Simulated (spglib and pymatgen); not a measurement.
## TeF6 in R-3

Space group R-3, hexagonal axes (No. 148); a = 5.017 Å, b = 5.017 Å, c = 13.804 Å, α = 90.00°, β = 90.00°, γ = 120.00°

| atom | site | symmetry | x | y | z |
|---|---|---|---|---|---|
| Te | 3a | -3. | 0.0000 | 0.0000 | 0.0000 |
| F | 18f | 1 | 0.3716 | 0.0307 | 0.2566 |

Task: List all atoms of the conventional cell.

Result: 21 atoms, in fractional coordinates:

| atom | x | y | z |
|---|---|---|---|
| Te | 0.0000 | 0.0000 | 0.0000 |
| Te | 0.3333 | 0.6667 | 0.6667 |
| Te | 0.6667 | 0.3333 | 0.3333 |
| F | 0.0076 | 0.7049 | 0.0767 |
| F | 0.0307 | 0.6591 | 0.7434 |
| F | 0.0383 | 0.3640 | 0.5899 |
| F | 0.2951 | 0.3026 | 0.0767 |
| F | 0.3026 | 0.0076 | 0.9233 |
| F | 0.3258 | 0.9617 | 0.5899 |
| F | 0.3409 | 0.3716 | 0.7434 |
| F | 0.3640 | 0.3258 | 0.4101 |
| F | 0.3716 | 0.0307 | 0.2566 |
| F | 0.6284 | 0.9693 | 0.7434 |
| F | 0.6360 | 0.6742 | 0.5899 |
| F | 0.6591 | 0.6284 | 0.2566 |
| F | 0.6742 | 0.0383 | 0.4101 |
| F | 0.6974 | 0.9924 | 0.0767 |
| F | 0.7049 | 0.6974 | 0.9233 |
| F | 0.9617 | 0.6360 | 0.4101 |
| F | 0.9693 | 0.3409 | 0.2566 |
| F | 0.9924 | 0.2951 | 0.9233 |

Coordinates from mp-1396578 of the Materials Project (computed, not measured). By spglib and pymatgen, symprec 0.01 Å.
